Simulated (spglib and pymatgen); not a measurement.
Space group P2/m (No. 10); a = 5.1979 Å, b = 2.9792 Å, c = 11.8768 Å, α = γ = 90.00°, β = 90.07°

```
atom  site  symmetry       x       y       z
----  ----  --------  ------  ------  ------
Fe      2n         m  0.5009  0.5000  0.2514
Fe      1a       2/m  0.0000  0.0000  0.0000
Ni      1c       2/m  0.0000  0.0000  0.5000
As      2n         m  0.3192  0.5000  0.0687
As      2n         m  0.3227  0.5000  0.5698
As      2m         m  0.8144  0.0000  0.1808
As      2m         m  0.1824  0.0000  0.3138
```

Task: Expand the sites to the full conventional cell.

Result: 12 atoms, in fractional coordinates:

| atom | x | y | z |
|---|---|---|---|
| Fe | 0.4991 | 0.5000 | 0.7486 |
| Fe | 0.5009 | 0.5000 | 0.2514 |
| Fe | 0.0000 | 0.0000 | 0.0000 |
| Ni | 0.0000 | 0.0000 | 0.5000 |
| As | 0.3192 | 0.5000 | 0.0687 |
| As | 0.6808 | 0.5000 | 0.9313 |
| As | 0.3227 | 0.5000 | 0.5698 |
| As | 0.6773 | 0.5000 | 0.4302 |
| As | 0.1856 | 0.0000 | 0.8192 |
| As | 0.8144 | 0.0000 | 0.1808 |
| As | 0.1824 | 0.0000 | 0.3138 |
| As | 0.8176 | 0.0000 | 0.6862 |

Structure: Materials Project mp-1224768, relaxed with DFT. By spglib and pymatgen, symprec 0.01 Å.
